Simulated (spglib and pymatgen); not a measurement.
Simulated powder pattern, Co Kα, λ = 1.79026 Å (kinematic, ideal powder, no thermal factors, no anomalous dispersion; the 14 strongest lines at most, above 1 %, up to 2θ = 90°):

```json
[
 {"2θ (°)": "22.11", "I/Imax (%)": "29"},
 {"2θ (°)": "25.59", "I/Imax (%)": "7.5"},
 {"2θ (°)": "36.50", "I/Imax (%)": "100"},
 {"2θ (°)": "43.09", "I/Imax (%)": "16"},
 {"2θ (°)": "52.58", "I/Imax (%)": "32"},
 {"2θ (°)": "57.71", "I/Imax (%)": "6.6"},
 {"2θ (°)": "59.36", "I/Imax (%)": "2.8"},
 {"2θ (°)": "65.70", "I/Imax (%)": "39"},
 {"2θ (°)": "70.24", "I/Imax (%)": "6.3"},
 {"2θ (°)": "77.56", "I/Imax (%)": "20"},
 {"2θ (°)": "81.84", "I/Imax (%)": "6.5"},
 {"2θ (°)": "83.26", "I/Imax (%)": "1.3"},
 {"2θ (°)": "88.89", "I/Imax (%)": "19"}
]
```

Problem. To which candidate does the pattern belong?
A. SrNdVO4, I4mm (No. 107), a = b = 3.9104 Å, c = 12.6277 Å, α = β = γ = 90.00°
B. Sr2V(PO4)3, C2/c (No. 15), a = 10.9509 Å, b = 12.3089 Å, c = 9.1178 Å, α = γ = 90.00°, β = 126.65°
C. Sr2VWO6, Fm-3m (No. 225), a = b = c = 8.0846 Å, α = β = γ = 90.00°
D. Sr2VClO4, Pbcm (No. 57), a = 6.6521 Å, b = 7.5898 Å, c = 11.6467 Å, α = β = γ = 90.00°

Solution. C, Sr2VWO6, Fm-3m (No. 225), a = b = c = 8.0846 Å, α = β = γ = 90.00°

Other candidates: Sr2VClO4, DFT-relaxed, Materials Project mp-558952; SrNdVO4, DFT-relaxed, Materials Project mp-1217977; Sr2V(PO4)3, DFT-relaxed, Materials Project mp-727920.

Coordinates from mp-1519311 of the Materials Project (computed, not measured). By spglib and pymatgen, symprec 0.01 Å.
